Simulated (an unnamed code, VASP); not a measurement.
# ZnSi2S (ZnS/Si(110) interface): VASP beside the unnamed code

Wanted: the spread between two codes on one cell, functional and k mesh. Of the first pair: The structure shown is the start of the unnamed-code relaxation below; VASP solves that cell, so the two are compared at the walk's first step.

Calculated with the unnamed code; plane waves, with VASP 6.6.1 beside it; PBE.

## 1. Starting point

The cell holds 32 atoms: 8 Zn, 8 S and 16 Si. Cell: a = 3.825 Å, b = 5.409 Å, c = 31.027 Å, α = 90.0°, β = 90.0°, γ = 90.0°. The structure's axis is c.

## 2. The unnamed code: relaxation, PBE

The unnamed code runs on its default PAW (the set named soft_2) files.

The two programs are compared at the cell with which this relaxation starts, whose forces are those of its first step.

The input, input.yaml:

```yaml
crystal:
  lattice:
    - [3.8247405794, 0.0, 0.0]
    - [0.0, 5.409, 0.0]
    - [0.0, 0.0, 31.026720533]
  atoms:
    - { symbol: Zn, position: [0.0, 0.000994437, 0.0] }
    - { symbol: S, position: [0.5, 0.749005563, 0.0] }
    - { symbol: Zn, position: [0.5, 0.500994437, 0.062308596] }
    - { symbol: S, position: [0.0, 0.249005563, 0.062308596] }
    - { symbol: Zn, position: [0.0, 0.000994437, 0.1246171919] }
    - { symbol: S, position: [0.5, 0.749005563, 0.1246171919] }
    - { symbol: Zn, position: [0.5, 0.500994437, 0.1869257879] }
    - { symbol: S, position: [0.0, 0.249005563, 0.1869257879] }
    - { symbol: Zn, position: [0.0, 0.000994437, 0.2492343838] }
    - { symbol: S, position: [0.5, 0.749005563, 0.2492343838] }
    - { symbol: Zn, position: [0.5, 0.500994437, 0.3115429798] }
    - { symbol: S, position: [0.0, 0.249005563, 0.3115429798] }
    - { symbol: Zn, position: [0.0, 0.000994437, 0.3738515757] }
    - { symbol: S, position: [0.5, 0.749005563, 0.3738515757] }
    - { symbol: Zn, position: [0.5, 0.500994437, 0.4361601717] }
    - { symbol: S, position: [0.0, 0.249005563, 0.4361601717] }
    - { symbol: Si, position: [0.0, 0.001200259, 0.4986601717] }
    - { symbol: Si, position: [0.5, 0.748799741, 0.4986601717] }
    - { symbol: Si, position: [0.5, 0.501200259, 0.5613515757] }
    - { symbol: Si, position: [0.0, 0.248799741, 0.5613515757] }
    - { symbol: Si, position: [0.0, 0.001200259, 0.6240429798] }
    - { symbol: Si, position: [0.5, 0.748799741, 0.6240429798] }
    - { symbol: Si, position: [0.5, 0.501200259, 0.6867343838] }
    - { symbol: Si, position: [0.0, 0.248799741, 0.6867343838] }
    - { symbol: Si, position: [0.0, 0.001200259, 0.7494257879] }
    - { symbol: Si, position: [0.5, 0.748799741, 0.7494257879] }
    - { symbol: Si, position: [0.5, 0.501200259, 0.8121171919] }
    - { symbol: Si, position: [0.0, 0.248799741, 0.8121171919] }
    - { symbol: Si, position: [0.0, 0.001200259, 0.874808596] }
    - { symbol: Si, position: [0.5, 0.748799741, 0.874808596] }
    - { symbol: Si, position: [0.5, 0.501200259, 0.9375] }
    - { symbol: Si, position: [0.0, 0.248799741, 0.9375] }
hamiltonian:
  xc: pbe
kpoints:
  mp_grid: { grid: [8, 6, 1] }
scf:
  occupations: { method: fermi_dirac, width: 0.01 }
  convergence: { dr2_threshold: 1.0e-09 }
output:
  eigenvalues: true
  write_potential: true
  write_density: true
  volumetric_format: npy
relax:
  cell: { fix: [a, b, alpha, beta, gamma] }
  f_tol: 0.01
  max_steps: 40
checkpoint:
  write: other_net.run
  compress: false
  write_wavefunctions: false
```

The run is started by

```sh
dft run input.yaml --threads 4 --pin off --max-ram 8192MiB --backend cpu --events-out ev --progress --plain --runs-dir out
```

Numbers of over 12 decimals in the logs are rounded to 6 here.

Output:

```text
Engine: dft, aarch64-unknown-linux-gnu
Pseudopotentials: kind: paw
Pseudopotential: Zn, paw, valence charge 12, recommended cutoff 420 eV (normal), Zn.paw
Pseudopotential: S, paw, valence charge 6, recommended cutoff 420 eV (normal), S.paw
Pseudopotential: Si, paw, valence charge 4, recommended cutoff 420 eV (normal), Si.paw
Functional definition: PBE
  parameter kappa = 0.804
  parameter beta = 0.066725
  exchange = pbe_x(kappa = kappa, mu = beta*pi^2/3)
  correlation = pbe_c(beta = beta)
Crystal: 32 atoms, lattice volume = 641.881 Å³
Basis set: ecut = 420 eV, 12493 PW (Γ), exchange–correlation on 54×80×432 points (8 copies of the dense FFT grid, shifted against one another)
Bands: 136, of which v1, the nominal top of the filled ones, is band 104 counted from 1 (103 counted from 0)
Symmetry: 4 space group operations
Space group: Pmn21 (ITA 31), of the structure as read, at distance tolerance 8.6e-5 Å
k-points: 20 of 48 (time reversal used)
Non-local potential: Zn, projectors of the file, l = 0: 2, l = 1: 2, l = 2: 3, l = 3: 1
Non-local potential: S, projectors of the file, l = 0: 2, l = 1: 2, l = 2: 2
Non-local potential: Si, projectors of the file, l = 0: 2, l = 1: 2, l = 2: 2
PAW form: soft (Blöchl's): semilocal exchange-correlation on the pseudo side does not see the compensation charge
PAW one-centre angular grid: Zn, 590 points (default); XC on 64 Gauss nodes
PAW one-centre angular grid: S, 110 points (default); XC on 64 Gauss nodes
PAW one-centre angular grid: Si, 110 points (default); XC on 64 Gauss nodes
Initial density: superposition of atomic densities (neutral atoms: chi_scale 0, normalization atom), corrected by the library's trained network
Initial wavefunctions: pseudopotential atomic-orbital guess
Functional: x = pbe(κ = 0.804, μ = 0.219515), c = pbe(β = 0.066725)
SCF iter   1: F=—  HF=-43953.361040 eV  |F-HF|=—  |Δ(HF+E_count)|=         —  Δρ=1.48e-3  dr2=4.46e-2  ethr=1.77e-3  ⟨swp⟩=6.4  Hψ=11970  notcnv=0  defer=247
preconditioner: auto → Resta (q_TF=auto, 2.261 Å⁻¹)  ε∞=6.0  [insulator: Δε(μ)=0.788 eV  Ē_g=9.435 eV  σ=0.010 eV  W_gap=1.00  n_scr=134 (ndim 8)  ℏωp=21.1 eV  f_vac=0.001  D(μ)=0.00/eV (n_scr^D=0)  ε∞_Penn≈6.0]
SCF iter   2: F=—  HF=-43953.359609 eV  |F-HF|=—  |Δ(HF+E_count)|=   1.43e-3  Δρ=7.40e-4  dr2=1.08e-2  ethr=2.14e-5  ⟨swp⟩=2.0  Hψ=5239  notcnv=0  defer=526
SCF iter   3: F=—  HF=-43953.359261 eV  |F-HF|=—  |Δ(HF+E_count)|=   3.47e-4  Δρ=4.37e-4  dr2=9.99e-4  ethr=5.19e-6  ⟨swp⟩=2.0  Hψ=3735  notcnv=0  defer=526
SCF iter   4: F=—  HF=-43953.358914 eV  |F-HF|=—  |Δ(HF+E_count)|=   3.47e-4  Δρ=1.64e-4  dr2=2.31e-4  ethr=4.80e-7  ⟨swp⟩=2.0  Hψ=3995  notcnv=0  defer=526
SCF iter   5: F=—  HF=-43953.358874 eV  |F-HF|=—  |Δ(HF+E_count)|=   4.02e-5  Δρ=4.51e-5  dr2=2.47e-5  ethr=1.11e-7  ⟨swp⟩=2.0  Hψ=3829  notcnv=0  defer=526
SCF iter   6: F=—  HF=-43953.359161 eV  |F-HF|=—  |Δ(HF+E_count)|=   2.87e-4  Δρ=1.46e-5  dr2=1.87e-6  ethr=1.19e-8  ⟨swp⟩=2.4  Hψ=4024  notcnv=0  defer=526
SCF iter   7: F=—  HF=-43953.359053 eV  |F-HF|=—  |Δ(HF+E_count)|=   1.08e-4  Δρ=1.73e-5  dr2=1.16e-6  ethr=8.98e-10  ⟨swp⟩=2.0  Hψ=4257  notcnv=0  defer=526
SCF iter   8: F=—  HF=-43953.359053 eV  |F-HF|=—  |Δ(HF+E_count)|=   5.84e-7  Δρ=2.39e-6  dr2=6.83e-8  ethr=5.57e-10  ⟨swp⟩=2.0  Hψ=3807  notcnv=0  defer=526
SCF iter   9: F=—  HF=-43953.359053 eV  |F-HF|=—  |Δ(HF+E_count)|=   2.03e-8  Δρ=5.92e-7  dr2=5.05e-9  ethr=3.29e-11  ⟨swp⟩=2.0  Hψ=3950  notcnv=0  defer=526
SCF iter  10: F=—  HF=-43953.359053 eV  |F-HF|=—  |Δ(HF+E_count)|=   2.49e-9  Δρ=6.25e-7  dr2=1.63e-9  ethr=1.00e-12  ⟨swp⟩=16.6  Hψ=22541  notcnv=0
SCF iter  11: F=-43953.359053 eV  HF=-43953.359053 eV  |F-HF|=4.07e-10  |Δ(HF+E_count)|=  8.73e-10  Δρ=2.29e-7  dr2=2.88e-10  ethr=1.00e-12  ⟨swp⟩=7.0  Hψ=13528  notcnv=0
SCF 1 converged in 11 iterations: F = -43953.359053 eV  dr2 = 2.88e-10
  greatest PAW one-centre occupation: 0.984 electrons in one spin orbital (limit 2), on the Zn atom at site 12 (counted from 0), in its partial waves of l = 2
relax step   1: F+E_penalty+E_count = -43953.35905258 eV  Δ(F+E_penalty+E_count) = +0.000e0 eV  max|allowed force component| = 9.032e-1 eV/Å  Δτ_max = 0.0000 Å  P = +1.173 GPa  Ω = 641.881 Å³  fix = [a, b, alpha, beta, gamma]  reactions: a +2.186, b +1.480 GPa  (11 SCF iters, accepted)
Crystal: 32 atoms, lattice volume = 642.364 Å³
Basis set: ecut = 420 eV, 12501 PW (Γ), exchange–correlation on 54×80×432 points (8 copies of the dense FFT grid, shifted against one another)
Initial density: handed on by an earlier stage of this run
Initial wavefunctions: those handed on with the density
iter 1 solved again at ethr=3.79e-4 eV; its pass at ethr=3.10e-3 eV (dr2=7.89e-1 eV) is discarded
SCF iter   1: F=—  HF=-43953.788225 eV  |F-HF|=—  |Δ(HF+E_count)|=         —  Δρ=1.42e-2  dr2=8.06e-1  ethr=3.79e-4  ⟨swp⟩=3.9  Hψ=13483  notcnv=0
[...]
atom  24  Si    -0.00000000     0.00037660    -0.00146152
  atom  25  Si     0.00000000    -0.00068355    -0.00112744
  atom  26  Si    -0.00000000     0.00037660     0.00146152
  atom  27  Si    -0.00000000     0.00194065     0.00132545
  atom  28  Si    -0.00000000    -0.00068313     0.00280443
  atom  29  Si    -0.00000000     0.00232783     0.00082360
  atom  30  Si     0.00000000    -0.00001981    -0.00361334
  atom  31  Si     0.00000000     0.00490509     0.00178862
  atom  32  Si     0.00000000    -0.00704151    -0.00424055
  max |Σ_I F_I| component: 1.20e-6 eV/Å
--- Stress (GPa, compression-positive) ---
        1.743179       0.000000      -0.000000
        0.000000       1.502614       0.000000
       -0.000000       0.000000      -0.002717
  P = ⅓ Tr σ = 1.0810 GPa (10.810 kbar)
--- Band table (eV; the first three rows and the last of 20) ---
  k-point 0: bands = [... 100 lower, 6.1633, 6.3977, 6.4032, 6.5552, 7.4097, 7.5549, 7.6088, 7.7007, ... 28 higher]
  k-point 1: bands = [... 100 lower, 6.0603, 6.1261, 6.1752, 6.2071, 7.3522, 7.7244, 7.8794, 8.0549, ... 28 higher]
  k-point 2: bands = [... 100 lower, 5.5730, 5.6097, 5.7105, 5.7798, 7.4823, 7.8674, 8.1502, 8.2463, ... 28 higher]
  k-point 19: bands = [... 100 lower, 5.1627, 5.1627, 5.3953, 5.3953, 7.9970, 7.9970, 8.8661, 8.8661, ... 28 higher]
--- Relaxed structure (6 steps of the walk, 6 accepted, 1 SCFs on fresh bases) ---
  F+E_penalty+E_count = -43953.72849983 eV   max|allowed force component| = 7.042e-3 eV/Å   (the final SCF, on the basis selected at the relaxed cell)
  cell:  # Å, volume = 642.6478 Å³
    - [3.8247405794, 0, 0]
    - [0, 5.409, 0]
    - [0, 0, 31.063763]
  atoms:
    - { symbol: Zn, position: [2.902051402769771e-19, -0.00400913, -0.00326132] }
    - { symbol: S, position: [0.5, 0.722918, -0.000371078] }
    - { symbol: Zn, position: [0.5, 0.460210, 0.062092] }
    - { symbol: S, position: [-9.361766835987405e-18, 0.211113, 0.063280] }
    - { symbol: Zn, position: [-9.086306428551755e-18, -0.036336, 0.125271] }
    - { symbol: S, position: [0.5, 0.711976, 0.124117] }
    - { symbol: Zn, position: [0.5, 0.464013, 0.186508] }
    - { symbol: S, position: [-8.876955665211276e-18, 0.212155, 0.187366] }
    - { symbol: Zn, position: [-8.897744442172868e-18, -0.035987, 0.249652] }
    - { symbol: S, position: [0.5, 0.712155, 0.248794] }
    - { symbol: Zn, position: [0.5, 0.463664, 0.310889] }
    - { symbol: S, position: [-8.946379967346447e-18, 0.211976, 0.312044] }
    - { symbol: Zn, position: [-9.702585837349479e-18, -0.039790, 0.374068] }
    - { symbol: S, position: [0.5, 0.711113, 0.372880] }
    - { symbol: Zn, position: [0.5, 0.495991, 0.439421] }
    - { symbol: S, position: [-6.311077408695517e-18, 0.222918, 0.436531] }
    - { symbol: Si, position: [3.667153037516342e-18, 0.019266, 0.499965] }
    - { symbol: Si, position: [0.5, 0.769977, 0.498733] }
    - { symbol: Si, position: [0.5, 0.538623, 0.562628] }
    - { symbol: Si, position: [9.372667766895953e-18, 0.286939, 0.560485] }
    - { symbol: Si, position: [8.691553967488612e-18, 0.036654, 0.623284] }
    - { symbol: Si, position: [0.5, 0.784647, 0.625059] }
    - { symbol: Si, position: [0.5, 0.537019, 0.687519] }
    - { symbol: Si, position: [8.801412751436434e-18, 0.284833, 0.686035] }
    - { symbol: Si, position: [8.78893521368682e-18, 0.037019, 0.748642] }
    - { symbol: Si, position: [0.5, 0.784833, 0.750125] }
    - { symbol: Si, position: [0.5, 0.536654, 0.812876] }
    - { symbol: Si, position: [8.900149630669318e-18, 0.284647, 0.811101] }
    - { symbol: Si, position: [9.388350881503986e-18, 0.038623, 0.873532] }
    - { symbol: Si, position: [0.5, 0.786939, 0.875675] }
    - { symbol: Si, position: [0.5, 0.519266, 0.936195] }
    - { symbol: Si, position: [5.020539682061487e-18, 0.269977, 0.937427] }
```

It took 11 min on 4 threads of Arm Neoverse V1, shared host; peak memory 2.7 GiB.

The column dr2 measures how far the density is from self-consistency, as an energy; F and HF (Harris–Foulkes) agree once it is small.

## 3. VASP: single point, PBE, start cell, pair 1

The same cell, functional, mesh and smearing now go to VASP, with its own data sets.

Lines of VASP's logs that name or quote its potential files are left out.

The input, INCAR:

```
SYSTEM = ZnSi2S
PREC = Accurate
ENCUT = 400
EDIFF = 1E-06
NELM = 120
ISMEAR = -1
SIGMA = 0.01
LREAL = Auto
ALGO = Normal
GGA = PE
NBANDS = 128
LORBIT = 11
LWAVE = .FALSE.
LCHARG = .FALSE.
ISIF = 2
LASPH = .TRUE.
GGA_COMPAT = .FALSE.
EFERMI = MIDGAP
KPAR = 4
```

The input, POSCAR:

```
ZnSi2S
1.0
    3.8247410000      0.0000000000      0.0000000000
    0.0000000000      5.4090000000      0.0000000000
    0.0000000000      0.0000000000     31.0267210000
Zn S Si
8 8 16
Direct
    0.9999999346      0.0009944537      0.0000000000
    0.4999999346      0.5009944537      0.0623085984
    0.9999999346      0.0009944537      0.1246171969
    0.4999999346      0.5009944537      0.1869257792
    0.9999999346      0.0009944537      0.2492343938
    0.4999999346      0.5009944537      0.3115429761
    0.9999999346      0.0009944537      0.3738515746
    0.4999999346      0.5009944537      0.4361601730
    0.4999999346      0.7490055463      0.0000000000
    0.9999999346      0.2490055463      0.0623085984
    0.4999999346      0.7490055463      0.1246171969
    0.9999999346      0.2490055463      0.1869257792
    0.4999999346      0.7490055463      0.2492343938
    0.9999999346      0.2490055463      0.3115429761
    0.4999999346      0.7490055463      0.3738515746
    0.9999999346      0.2490055463      0.4361601730
    0.9999999346      0.0012002219      0.4986601871
    0.4999999346      0.7487997781      0.4986601871
    0.4999999346      0.5012002219      0.5613515685
    0.9999999346      0.2487997781      0.5613515685
    0.9999999346      0.0012002219      0.6240429822
    0.4999999346      0.7487997781      0.6240429822
    0.4999999346      0.5012002219      0.6867343958
    0.9999999346      0.2487997781      0.6867343958
    0.9999999346      0.0012002219      0.7494257772
    0.4999999346      0.7487997781      0.7494257772
    0.4999999346      0.5012002219      0.8121171908
    0.9999999346      0.2487997781      0.8121171908
    0.9999999346      0.0012002219      0.8748086045
    0.4999999346      0.7487997781      0.8748086045
    0.4999999346      0.5012002219      0.9374999859
    0.9999999346      0.2487997781      0.9374999859
```

The input, KPOINTS:

```
Automatic mesh
0
Gamma
8 6 1
0 0 0
```

Potentials, in the order of the species: Zn, S and Si (PBE family, release 64).

The run is started by

```sh
mpirun -np 4 vasp_std
```

Output:

```text
[banner, memory and clock lines left out]
running    4 mpi-ranks, on    1 nodes
[...]
LDA part: xc-table for (Slater+PW92), standard interpolation
 POSCAR, INCAR and KPOINTS ok, starting setup
[...]
entering main loop
       N       E                     dE             d eps       ncg     rms          rms(c)
DAV:   1     0.133976726412E+04    0.13398E+04   -0.73904E+04  5120   0.136E+03
DAV:   2     0.703981816709E+02   -0.12694E+04   -0.12049E+04  5200   0.334E+02
DAV:   3    -0.132658940850E+03   -0.20306E+03   -0.19356E+03  5832   0.132E+02
DAV:   4    -0.145008331854E+03   -0.12349E+02   -0.12204E+02  5936   0.324E+01
[...]
DAV:  16    -0.140142370764E+03   -0.23395E-04   -0.46964E-05  6072   0.442E-02    0.150E-02
DAV:  17    -0.140142368310E+03    0.24542E-05   -0.14092E-05  6840   0.368E-02    0.749E-03
DAV:  18    -0.140142368808E+03   -0.49829E-06   -0.43019E-06  4744   0.773E-03
   1 F= -.14014237E+03 E0= -.14014237E+03  d E =-.203361E-18
```

From OUTCAR (step 3):

```text
  Total        8.3951367      5.5496754     -1.0119848      0.0000000      0.0000000      0.0000000
  in kB       20.9547972     13.8523440     -2.5259788      0.0000000      0.0000000      0.0000000
  external PRESSURE =      10.7603875 kB  Pullay stress =       0.0000000 kB

 POSITION                                       TOTAL-FORCE (eV/Angst)
 -----------------------------------------------------------------------------------
      3.82474      0.00538      0.00000         0.000000      0.361467     -0.272485
      1.91237      2.70988      1.93323         0.000000     -0.177830      0.062796
      3.82474      0.00538      3.86646         0.000000      0.070604     -0.011965
      1.91237      2.70988      5.79969         0.000000     -0.020202      0.018257
      3.82474      0.00538      7.73293         0.000000     -0.020202     -0.018257
      1.91237      2.70988      9.66616         0.000000      0.070604      0.011965
      3.82474      0.00538     11.59939         0.000000     -0.177830     -0.062796
      1.91237      2.70988     13.53262         0.000000      0.361467      0.272485
      1.91237      4.05137      0.00000         0.000000     -0.922017     -0.385575
      3.82474      1.34687      1.93323         0.000000     -0.143442      0.250770
      1.91237      4.05137      3.86646         0.000000      0.001788     -0.074506
      3.82474      1.34687      5.79969         0.000000      0.003287      0.040527
      1.91237      4.05137      7.73293         0.000000      0.003287     -0.040527
      3.82474      1.34687      9.66616         0.000000      0.001788      0.074506
[...]
-----------------------------------------------------------------------------------
    total drift:                                0.000891      0.002135      0.000545

  FREE ENERGIE OF THE ION-ELECTRON SYSTEM (eV)
  ---------------------------------------------------
  free  energy   TOTEN  =      -140.1423688079 eV

  energy  without entropy=     -140.1423688079  energy(sigma->0) =     -140.14236881

[... 3 further parts left out ...]
[key lines of the parts left out:]
E-fermi :   4.9373
```

The run ends at a pressure of 1.08 GPa, with forces up to 1.00 eV/Å.

## 4. Side by side

Known differences besides the potentials themselves: the cutoff is 420 eV in the unnamed code and 400 eV in VASP (PREC = Accurate, projectors in real space). Total energies have different zeros and are not compared.

Forces on 7 of the 32 atoms, those with the largest forces and the largest differences (eV/Å; atoms numbered as in POSCAR):

```
atom        unnamed x, y, z           VASP x, y, z
 Zn1   0.000, 0.352, -0.262   0.000, 0.361, -0.272
 Zn8    0.000, 0.352, 0.262    0.000, 0.361, 0.272
  S9  0.000, -0.903, -0.367  0.000, -0.922, -0.386
 S16   0.000, -0.903, 0.367   0.000, -0.922, 0.386
Si18   0.000, 0.194, -0.281   0.000, 0.199, -0.272
Si20   0.000, 0.307, -0.296   0.000, 0.309, -0.296
Si30    0.000, 0.307, 0.296    0.000, 0.309, 0.296
```

The forces differ by 4.7 meV/Å r.m.s., which is 2.5 % of the r.m.s. force of 0.193 eV/Å (both taken over all components).

## 5. The unnamed code: relaxation, PBE

This run makes the geometry at which the two programs are then compared. The cell compared in this pair holds 642.65 Å³, against 641.88 Å³ for the pair before.

The structure compared here is the end of the unnamed-code relaxation.

This is the run of step 2 again, met here at its other cell.

(Part 1 of 2 ends here.)

[Lines on the potential files, build, host, timing and source positions are cut from VASP's logs without a mark.]

[Logs are printed without paths, hosts, clocks, repeated set-up lines and the standing remarks that a program may print on its own settings, such as how far it seeks lower states.]

[Hosts, paths, dates, database ids (printed as entryN), source tags and the programs' standing remarks are cut or masked in the printed files.]

[VASP runs that did not converge can be left out without a line of their own.]
